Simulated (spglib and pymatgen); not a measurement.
**RbV3(SeO6)2: a form to analyse**

A powder of RbV3(SeO6)2 is hexagonal.

Simulated powder pattern, Cu Kα1, λ = 1.54056 Å (kinematic, ideal powder, no thermal factors, no anomalous dispersion; the 18 strongest lines at most, above 1 %, up to 2θ = 90°):

```tsv
2θ (°)	I/Imax (%)
14.25	9.2
14.64	8.2
16.03	16
20.48	35
24.82	28
26.34	14
28.93	100
29.52	13
29.69	30
32.39	15
32.92	35
46.33	24
47.62	8.4
50.91	26
54.21	10
61.36	11
61.97	9.8
71.28	12
```

Assign Miller indices and find the cell.

Centring P, a = b = 7.1685 Å, c = 12.0952 Å, α = β = 90.00°, γ = 120.00°. Lines: 14.25° (1 0 -1 0), 14.64° (0002), 16.03° (1 0 -1 1), 20.48° (1 0 -1 2), 24.82° (1 1 -2 0), 26.34° (1 0 -1 3), 28.93° (1 1 -2 2), 29.52° (0004), 29.69° (2 0 -2 1), 32.39° (2 0 -2 2), 32.92° (1 0 -1 4), 46.33° (3 0 -3 2), 47.62° (2 0 -2 5), 50.91° (2 2 -4 0), 54.21° (2 0 -2 6), 61.36° (2 0 -2 7), 61.97° (1 3 -4 4)+(3 1 -4 4), 71.28° (1 4 -5 2)+(4 1 -5 2). The structure behind the pattern has space group P6₃ (No. 173); the lines alone need not fix it.

The structure is the DFT-relaxed one (GGA, GGA+U or r2SCAN) of Materials Project entry mp-16917. (spglib and pymatgen; tolerance 0.01 Å.)
